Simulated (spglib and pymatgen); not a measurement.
Film: MoPt, Pmma (No. 51), a = 4.4766 Å, b = 2.7337 Å, c = 4.9584 Å, α = β = γ = 90.00°.

Substrate: AlN, P6₃mc (No. 186), a = b = 3.1286 Å, c = 5.0170 Å, α = β = 90.00°, γ = 120.00°; face (001).

### Question
How well do low-index faces of MoPt match AlN (001)? Give a small common cell within about 3 % in length and 1 % in angle.

### Answer
One answer among several that fit: lattice matching after Zur and McGill, cells up to 250 Å², about 3 % in length and 1 % in angle, strain as put on the film; geometry alone, chemistry at the interface ignored.

```json
[
 {"film face": "(100)", "film meshes": "8", "substrate meshes": "13", "area (Å²)": "110.2", "side 1 (Å)": "5.42", "side 2 (Å)": "20.52", "angle (°)": "82.4", "strain 1 (%)": "-0.9", "strain 2 (%)": "+2.5"},
 {"film face": "(010)", "film meshes": "6", "substrate meshes": "16", "area (Å²)": "135.6", "side 1 (Å)": "10.84", "side 2 (Å)": "13.64", "angle (°)": "66.6", "strain 1 (%)": "-0.4", "strain 2 (%)": "+2.1"},
 {"film face": "(001)", "film meshes": "10", "substrate meshes": "14", "area (Å²)": "118.7", "side 1 (Å)": "5.42", "side 2 (Å)": "21.90", "angle (°)": "90.0", "strain 1 (%)": "-0.9", "strain 2 (%)": "-2.2"},
 {"film face": "(110)", "film meshes": "5", "substrate meshes": "15", "area (Å²)": "127.2", "side 1 (Å)": "11.28", "side 2 (Å)": "11.28", "angle (°)": "87.8", "strain 1 (%)": "+0.6", "strain 2 (%)": "-2.8"}
]
```

AlN: The structure is the DFT-relaxed one (GGA, GGA+U or r2SCAN) of Materials Project entry mp-661.

Coordinates from mp-999502 of the Materials Project (computed, not measured). Analysis: spglib and pymatgen, 0.01 Å.
